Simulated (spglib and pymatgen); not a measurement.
Space group P6/mmm (No. 191); a = 5.501 Å, b = 5.501 Å, c = 7.579 Å, α = 90.00°, β = 90.00°, γ = 120.00°

```
atom  site  symmetry       x       y       z
----  ----  --------  ------  ------  ------
Eu      1b     6/mmm  0.0000  0.0000  0.5000
Eu      1a     6/mmm  0.0000  0.0000  0.0000
B       2d      -6m2  0.3333  0.6667  0.5000
Pt      6i       2mm  0.5000  0.5000  0.3011
Pt      2c      -6m2  0.3333  0.6667  0.0000
```

List all atoms of the conventional cell.

12 atoms, in fractional coordinates:

```
atom       x       y       z
----  ------  ------  ------
Eu    0.0000  0.0000  0.5000
Eu    0.0000  0.0000  0.0000
B     0.3333  0.6667  0.5000
B     0.6667  0.3333  0.5000
Pt    0.0000  0.5000  0.3011
Pt    0.0000  0.5000  0.6989
Pt    0.5000  0.0000  0.3011
Pt    0.5000  0.0000  0.6989
Pt    0.5000  0.5000  0.3011
Pt    0.5000  0.5000  0.6989
Pt    0.3333  0.6667  0.0000
Pt    0.6667  0.3333  0.0000
```

Coordinates from mp-1103637 of the Materials Project (computed, not measured). Analysis: spglib and pymatgen, 0.01 Å.
